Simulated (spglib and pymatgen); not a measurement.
Simulated powder pattern, Cu Kα1, λ = 1.54056 Å (kinematic, ideal powder, no thermal factors, no anomalous dispersion; the 14 strongest lines at most, above 1 %, up to 2θ = 90°):

| 2θ (°) | I/Imax (%) |
|---|---|
| 23.76 | 41 |
| 24.55 | 28 |
| 24.89 | 43 |
| 32.55 | 25 |
| 32.75 | 100 |
| 33.15 | 39 |
| 33.40 | 44 |
| 34.43 | 100 |
| 35.00 | 23 |
| 37.00 | 28 |
| 54.07 | 35 |
| 56.38 | 25 |
| 56.77 | 23 |
| 62.41 | 23 |

To which candidate does the pattern belong?
A) Tm2Fe3Si5, P4/mnc (No. 128), a = b = 10.2424 Å, c = 5.3836 Å, α = β = γ = 90.00°
B) Tm12Al7Si, I4/mcm (No. 140), a = b = 11.4563 Å, c = 14.9697 Å, α = β = γ = 90.00°
C) Tm4(Al8Pt3)3, P-1 (No. 2), a = 7.4638 Å, b = 7.4654 Å, c = 13.0408 Å, α = 79.07°, β = 84.54°, γ = 60.12°
D) Tm4(Al8Pd3)3, P-1 (No. 2), a = 7.4796 Å, b = 7.4799 Å, c = 13.0418 Å, α = 79.05°, β = 84.53°, γ = 60.14°

B, Tm12Al7Si, I4/mcm (No. 140), a = b = 11.4563 Å, c = 14.9697 Å, α = β = γ = 90.00°

Other candidates: Tm4(Al8Pd3)3, DFT-relaxed, Materials Project mp-1208006; Tm4(Al8Pt3)3, DFT-relaxed, Materials Project mp-1207999; Tm2Fe3Si5, DFT-relaxed, Materials Project mp-1196684.

The structure is the DFT-relaxed one (GGA, GGA+U or r2SCAN) of Materials Project entry mp-1208126. Analysis: spglib and pymatgen, 0.01 Å.
